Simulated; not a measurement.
Al (fcc), crystal, 32 atoms, under several static pressures. These are r2SCAN (plane waves, PAW) values and carry that method's errors. Every row comes from its own trajectory. k-points: 2x2x2 mesh shifted by half a step; no spin polarisation or spin-orbit coupling. On one frame of each DFT run, denser k-meshes moved the pressure by -0.75 to -0.35 GPa and the forces by up to 0.08 eV/Å rms. Block errors of the runs reach ±1 K and ±0.01 GPa; they miss slow fluctuations and the cell's size. Runs that failed, or whose walks weren't shown free of jumps between electronic states, aren't listed.

```json
[
 {"P (GPa)": "0.01", "T (K)": "289", "V (Å³/atom)": "16.327", "first peak of g(r) (Å)": "2.83"},
 {"P (GPa)": "2.17", "T (K)": "299", "V (Å³/atom)": "15.951", "first peak of g(r) (Å)": "2.81"},
 {"P (GPa)": "3.92", "T (K)": "292", "V (Å³/atom)": "15.661", "first peak of g(r) (Å)": "2.80"},
 {"P (GPa)": "6.83", "T (K)": "309", "V (Å³/atom)": "?", "first peak of g(r) (Å)": "2.77"}
]
```

Problem. Fit ln V linearly in P on the other rows and predict the withheld entries (an extrapolation); show the fit.

Solution. 
- Volume per atom (Å³): a least-squares line through the 3 other rows gives ln V = 2.7928 − 0.0107 × P, so 15.181 at P = 6.83. The run gave 15.254, 0.073 above the line (7 % of the span of this column). The slope means a mean bulk modulus of about 94 GPa over this range.
